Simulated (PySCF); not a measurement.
Gas-phase reaction: 3 CF₃ + CH₂F = CH₂CF₂ + 2 CF₄

Method: PySCF energies (xtb for GFN2) plus ideal-gas RRHO corrections (1 bar). † marks an energy on the PBE0/def2-TZVP geometry and frequencies; other levels use their own. MP2 freezes the core. Open shells (unrestricted): CF₃ (multiplicity 2), CH₂F (multiplicity 2); the rest are closed-shell singlets. GFN2 has no spin-polarisation term. B3LYP is the form with VWN-RPA correlation. CH₂F: computed as isolated molecules; such fragments, hydroxides, amides, oligomers or adducts are transient or little studied in the gas. MP2 isn't extrapolated to the basis-set limit; its ΔH°(298 K) is -802.4 kJ in def2-SVP and -796.9 kJ in def2-TZVPP. The harmonic model lacks anharmonicity and excited electronic states, which grow with temperature; levels with a mode under 35 cm⁻¹ are left out.

```csv
level,"ΔE electronic, kJ","ΔH°(298 K), kJ","ΔS°(298 K), J/K","ΔG°(1800 K), kJ"
B3LYP/def2-TZVP†,-735,-717,-242,-289
GFN2-xTB,-909,-892,-244,-461
HF/def2-TZVP†,-584,-566,-242,-139
M06-2X/def2-TZVP†,-794,-776,-242,-348
MP2/def2-SVP†,-821,-802,-242,-375
PBE/def2-TZVP†,-743,-725,-242,-297
PBE0/def2-SVP†,-787,-769,-242,-341
PBE0/def2-TZVP,-751,-732,-242,-305
```
ΔH° is lowest at GFN2-xTB and highest at HF/def2-TZVP†. No reference value is set beside these.
